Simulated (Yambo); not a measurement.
Yambo run on Ba₂NCl (space group R-3m, No. 166) under isotropic strain of -0.7 % on all lattice vectors. The wavefunctions come from this Quantum ESPRESSO step (PBEsol, PseudoDojo standard norm-conserving files, scalar-relativistic):

```
&CONTROL
  calculation = 'nscf'
  pseudo_dir = './pseudo'
  outdir = './out'
/
&SYSTEM
  ibrav = 0
  nat = 4
  ntyp = 3
  ecutwfc = 84.0
  ecutrho = 336.0
  occupations = 'fixed'
  force_symmorphic = .true.
  nbnd = 119
/
&ELECTRONS
  conv_thr = 4e-09
  diago_full_acc = .true.
  diago_thr_init = 1e-08
/
ATOMIC_SPECIES
N 14.0070 N.upf
Cl 35.4500 Cl.upf
Ba 137.3270 Ba.upf
CELL_PARAMETERS angstrom
  2.008794182437   1.159777861977   7.482852565523
 -2.008794182437   1.159777861977   7.482852565523
  0.000000000000  -2.319555723954   7.482852565523
ATOMIC_POSITIONS crystal
N   0.500000000000   0.500000000000   0.500000000000
Cl   0.000000000000   0.000000000000   0.000000000000
Ba   0.231676957800   0.231676957800   0.231676957800
Ba   0.768323042200   0.768323042200   0.768323042200
K_POINTS automatic
4 4 4 0 0 0
```

Yambo input:

```
rim_cut
gw0
dyson
el_el_corr
HF_and_locXC
ppa
em1d
RandQpts= 1000000
RandGvec= 1 Ry
EXXRLvcs= 84 Ry
VXCRLvcs= 336 Ry
Chimod= "HARTREE"
% BndsRnXp
 1 | 118 |
%
NGsBlkXp= 6 Ry
% LongDrXp
 1.0 | 1.0 | 1.0 |
%
PPAPntXp= 27.2114 eV
% GbndRnge
 1 | 118 |
%
GTermKind= "BG"
DysSolver= "n"
ExtendOut
% QPkrange
 1 | 1 | 16 | 17 |
 3 | 3 | 16 | 17 |
 7 | 7 | 16 | 17 |
%
```

k points by index: 1 = Γ, 3 = L, 7 = F.

The o-*.qp file then holds:

```
#    K-point    Band    Eo [eV]    E [eV]    E-Eo [eV]    Vxc [eV]    Vnlxc [eV]    Sc|Eo [eV]    Sc|E [eV]    dSc/dw|Eo [eV]    Re(Z)    Im(Z)
#
    1    16    -0.726529    -1.119984    -0.393454    -14.34825    -17.68760    2.826311    2.945899    -8.263581    0.767040    -0.003754
    1    17    1.853735    2.272189    0.418453    -8.872500    -4.593382    -3.775940    -3.860665    -5.508094    0.831655    -0.001153
    3    16    -0.172048    -0.547666    -0.375618    -14.48509    -17.50419    2.534115    2.643484    -7.920658    0.774543    -0.001595
    3    17    1.472642    1.898202    0.425560    -9.191272    -4.799816    -3.875829    -3.965897    -5.757633    0.825361    -0.001201
    7    16    0.000000    -0.382094    -0.382094    -14.86206    -17.95708    2.601775    2.712921    -7.912895    0.774714    -0.001580
    7    17    0.836973    1.228230    0.391258    -8.694011    -4.556525    -3.666701    -3.746229    -5.529471    0.831112    -0.001168
```
(The two width columns are left out.) Convergence of these settings isn't established.

Geometry strained from the cell relaxed with PBEsol, atoms relaxed again.

The structure is a Materials Project entry; no match was found in the copy of COD used, and its stability was not checked.
